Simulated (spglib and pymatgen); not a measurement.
Simulated powder pattern, Cu Kα, λ = 1.54184 Å (kinematic, ideal powder, no thermal factors, no anomalous dispersion; the 14 strongest lines at most, above 1 %, up to 2θ = 90°):

| 2θ (°) | I/Imax (%) |
|---|---|
| 12.09 | 72 |
| 17.81 | 46 |
| 24.22 | 89 |
| 24.32 | 71 |
| 24.56 | 90 |
| 25.79 | 47 |
| 25.87 | 41 |
| 27.59 | 61 |
| 28.17 | 47 |
| 29.49 | 100 |
| 31.23 | 54 |
| 32.39 | 51 |
| 33.76 | 47 |
| 34.57 | 45 |

**Question.** Which structure gives this pattern?
A. RbPrP3HO10, P-1 (No. 2), a = 7.1947 Å, b = 7.6566 Å, c = 8.8539 Å, α = 73.92°, β = 74.23°, γ = 83.03°
B. Rb2CuP4H8O16, P-1 (No. 2), a = 7.0267 Å, b = 7.6088 Å, c = 7.9210 Å, α = 84.99°, β = 72.95°, γ = 85.31°
C. Rb2ZnP4H8O16, P-1 (No. 2), a = 7.0519 Å, b = 7.4816 Å, c = 7.7848 Å, α = 82.44°, β = 72.01°, γ = 86.68°
D. Rb2NiP4H8O16, P-1 (No. 2), a = 7.0459 Å, b = 7.4133 Å, c = 7.7647 Å, α = 82.51°, β = 71.69°, γ = 86.93°

**Answer.** D, Rb2NiP4H8O16, P-1 (No. 2), a = 7.0459 Å, b = 7.4133 Å, c = 7.7647 Å, α = 82.51°, β = 71.69°, γ = 86.93°

Other candidates: Rb2ZnP4H8O16, DFT-relaxed, Materials Project mp-1202964; RbPrP3HO10, DFT-relaxed, Materials Project mp-1186971; Rb2CuP4H8O16, DFT-relaxed, Materials Project mp-1196858.

Structure: Materials Project mp-1198723, relaxed with DFT. By spglib and pymatgen, symprec 0.01 Å.
